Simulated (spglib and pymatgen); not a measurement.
Simulated powder pattern, Cu Kα, λ = 1.54184 Å (kinematic, ideal powder, no thermal factors, no anomalous dispersion; the 14 strongest lines at most, above 1 %, up to 2θ = 90°):

| 2θ (°) | I/Imax (%) |
|---|---|
| 14.19 | 47 |
| 19.84 | 81 |
| 19.84 | 30 |
| 20.40 | 51 |
| 22.34 | 82 |
| 28.30 | 100 |
| 28.61 | 81 |
| 32.44 | 13 |
| 34.71 | 14 |
| 34.72 | 17 |
| 41.49 | 20 |
| 41.67 | 15 |
| 45.58 | 17 |
| 45.59 | 15 |

Task: To which candidate does the pattern belong?
(A) CsPH2O4, P2₁/c (No. 14), a = 4.8750 Å, b = 6.2615 Å, c = 15.7058 Å, α = γ = 90.00°, β = 106.62°
(B) KPH2O4, P-1 (No. 2), a = 7.0697 Å, b = 7.3049 Å, c = 7.3910 Å, α = 88.08°, β = 86.93°, γ = 87.80°
(C) DyP3H6O6, C2/m (No. 12), a = 15.2088 Å, b = 5.8167 Å, c = 12.5148 Å, α = γ = 90.00°, β = 122.10°
(D) BePH3O5, Pna2₁ (No. 33), a = 8.7052 Å, b = 8.9483 Å, c = 5.1685 Å, α = β = γ = 90.00°

Result: D, BePH3O5, Pna2₁ (No. 33), a = 8.7052 Å, b = 8.9483 Å, c = 5.1685 Å, α = β = γ = 90.00°

Other candidates: KPH2O4, DFT-relaxed, Materials Project mp-24263; CsPH2O4, DFT-relaxed, Materials Project mp-1197651; DyP3H6O6, DFT-relaxed, Materials Project mp-1198016.

Coordinates from mp-697592 of the Materials Project (computed, not measured). Worked out with spglib and pymatgen to 0.01 Å.
